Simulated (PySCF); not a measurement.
Gas-phase reaction: B3O3H3 + B2O = BH3 + 4 BO

Computed with PySCF and rigid-rotor harmonic-oscillator thermochemistry at 1 bar. 'Table' is the NASA 1993 thermochemical table (part measured, part estimated). After a fit of one offset per element over all species, the range-separated, M06-2X, PBE0/def2-QZVP and CCSD(T)/def2-TZVPP enthalpies, where run, lie to one side of the table for B3O3H3 (+31 kJ/mol), B2O (+77 kJ/mol), BO (+18 kJ/mol): a fault of the table's entry, another state or a shared error of the levels is possible; this was not checked at source. S°(298 K) at PBE0/def2-TZVP differs from the NASA 1993 table for B2O (+19 J/mol/K); whether the harmonic model or the table's entry is off was not settled. † marks an energy on the PBE0/def2-TZVP geometry and frequencies. MP2 and CCSD(T) freeze the core. Open shells (unrestricted): BO (multiplicity 2); the rest are closed-shell singlets. For this reaction the table lies outside the span of B3LYP, CCSD(T), M06-2X, MP2, PBE0, r2SCAN, ωB97M-V, ωB97X-V in their largest bases here; which side is off was not settled. MP2 isn't extrapolated to the basis-set limit; its ΔH°(298 K) is 1037.4 kJ in def2-SVP and 1081.7 kJ in def2-TZVPP. CCSD(T) isn't extrapolated to the basis-set limit; its ΔH°(298 K) is 1079.6 kJ in def2-SVP and 1126.2 kJ in def2-TZVPP. The harmonic model lacks anharmonicity and excited electronic states, which grow with temperature; levels with a mode under 35 cm⁻¹ are left out. Strong static correlation: B2O. Soft modes under 120 cm⁻¹ make the harmonic entropy rough for B2O. The table's entry may be an old estimate for B3O3H3, B2O, BH3, BO (not checked at source).

log10 K (1 bar standard state):

| T (K) | table | CCSD(T)/def2-SVP† | CCSD(T)/def2-TZVPP† | MP2/def2-TZVPP† | PBE/def2-TZVP† | PBE0/def2-QZVP† |
|---|---|---|---|---|---|---|
| 500 | -103.0 | -88.3 | -93.1 | -88.5 | -86.4 | -92.6 |
| 600 | -81.6 | -69.5 | -73.5 | -69.6 | -67.9 | -73.1 |
| 1400 | -20.8 | -16.2 | -17.9 | -16.2 | -15.5 | -17.7 |
| 1800 | -10.9 | -7.5 | -8.8 | -7.5 | -7.0 | -8.7 |
| 2500 | -1.2 | 0.9 | -0.1 | 0.8 | 1.3 | 0.0 |
Ten kJ in ΔG° is worth 1.04 decades in K at 500 K and 0.21 at 2500 K.
